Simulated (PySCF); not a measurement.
Gas-phase reaction: 3 SiH₂F + H = SiHF₃ + 2 SiH₃

Method: PySCF energies plus ideal-gas RRHO corrections (1 bar). † marks an energy on the PBE0/def2-TZVP geometry and frequencies; other levels use their own. MP2 freezes the core. 6-31G* has spherical d functions here. Open shells (unrestricted): SiH₂F (multiplicity 2), H (multiplicity 2), SiH₃ (multiplicity 2); the rest are closed-shell singlets. SiH₂F: computed as isolated molecules; such fragments, hydroxides, amides, oligomers or adducts are transient or little studied in the gas. MP2 isn't extrapolated to the basis-set limit; its ΔH°(298 K) is -463.3 kJ in def2-SVP and -467.5 kJ in def2-TZVPP. The harmonic model lacks anharmonicity and excited electronic states, which grow with temperature; levels with a mode under 35 cm⁻¹ are left out.

```tsv
level	ΔE electronic, kJ	ΔH°(298 K), kJ	ΔS°(298 K), J/K	ΔG°(1000 K), kJ
BLYP/def2-TZVP†	-459	-443	-152	-287
HF/6-31G*	-428	-411	-153	-255
HF/def2-TZVP†	-408	-392	-152	-236
MP2/def2-SVP†	-480	-463	-152	-308
PBE/def2-TZVP†	-458	-442	-152	-286
PBE0/def2-QZVP†	-469	-452	-152	-297
PBE0/def2-TZVP	-471	-454	-152	-298
r2SCAN/def2-TZVP†	-478	-462	-152	-306
LDA/def2-TZVP†	-508	-491	-152	-335
ωB97M-V/def2-TZVP†	-495	-479	-152	-323
```
ΔH° is lowest at LDA/def2-TZVP† and highest at HF/def2-TZVP†. No reference value is set beside these.
